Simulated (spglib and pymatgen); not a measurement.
The cell below is in an arbitrary setting: basis, origin, orientation and order of atoms are not standard.

```
CELL_PARAMETERS angstrom
     -5.10421     0.00000     0.00000
     -1.91380    -0.70568    10.23874
      0.89930     6.49680    10.23874
ATOMIC_POSITIONS crystal
  K  0.68441 0.04137 0.82846
  K  0.95061 0.59217 0.90106
  Mo 0.16501 0.14137 0.50016
  Mo 0.20441 0.99897 0.10916
  Mo 0.43061 0.63457 0.62036
  Mo 0.47001 0.49217 0.22936
  O  0.56211 0.65097 0.24366
  O  0.22051 0.40037 0.39596
  O  0.25511 0.13077 0.90536
  O  0.20011 0.70697 0.01306
  O  0.08641 0.77787 0.43726
  O  0.77921 0.43757 0.19056
  O  0.62191 0.42467 0.67456
  O  0.96861 0.85077 0.15676
  O  0.66641 0.78277 0.57276
  O  0.37991 0.50277 0.82416
  O  0.41451 0.23317 0.33356
  O  0.85581 0.19597 0.53896
  O  0.54861 0.85567 0.29226
  O  0.43491 0.92657 0.71646
  O  0.07291 0.98257 0.48586
  O  0.01311 0.20887 0.05496
  Sb 0.73551 0.03877 0.33476
  Sb 0.89951 0.59477 0.39476
```

Q: Find the space group, the conventional cell and the occupied Wyckoff positions.

A: Triclinic, point group -1, Pearson symbol aP24; the primitive cell holds 24 atoms. Sites, in one of the equivalent choices of origin:

Space group P-1 (No. 2); a = 5.1042 Å, b = 7.5581 Å, c = 10.4399 Å, α = 90.51°, β = 100.56°, γ = 107.65°

```tsv
atom	site	symmetry	x	y	z
K	2i	1	0.4032	0.0363	0.3117
Sb	2i	1	0.0520	0.4700	0.1920
Mo	2i	1	0.6425	0.7556	0.0734
Mo	2i	1	0.2121	0.3646	0.5400
O	2i	1	0.1343	0.3789	0.7131
O	2i	1	0.1030	0.0406	0.8546
O	2i	1	0.1359	0.6742	0.5534
O	2i	1	0.4946	0.1902	0.0823
O	2i	1	0.8036	0.5725	0.0336
O	2i	1	0.3591	0.7080	0.1740
O	2i	1	0.2657	0.1483	0.5385
O	2i	1	0.3718	0.4688	0.3852
```

Coordinates from mp-618807 of the Materials Project (computed, not measured). By spglib and pymatgen, symprec 0.01 Å.
